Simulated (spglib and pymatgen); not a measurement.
Ce2Zn17 structure problem

Ce$_{2}$Zn$_{17}$: hexagonal, a = 8.9870 Å, b = 8.9870 Å, c = 8.8080 Å, α = 90.00°, β = 90.00°, γ = 120.00°.

Problem. Compute d for (0 -1 3) and (110) and their interplanar angle.

Solution. d(0 -1 3) = 2.747 Å, d(110) = 4.493 Å, angle between normals 107.8°; both lie in the zone [-3 3 1].

Problem. Compute d for (232) and (312) and their interplanar angle.

Solution. d(232) = 1.655 Å, d(312) = 1.938 Å, angle between normals 21.1°; both lie in the zone [4 2 -7].

Problem. Compute d for (-1 -1 3) and (3 3 -1) and their interplanar angle.

Solution. d(-1 -1 3) = 2.458 Å, d(3 3 -1) = 1.477 Å, angle between normals 132.8°; both lie in the zone [-1 1 0].

Coordinates from mp-978252 of the Materials Project (computed, not measured). Analysis: spglib and pymatgen, 0.01 Å.
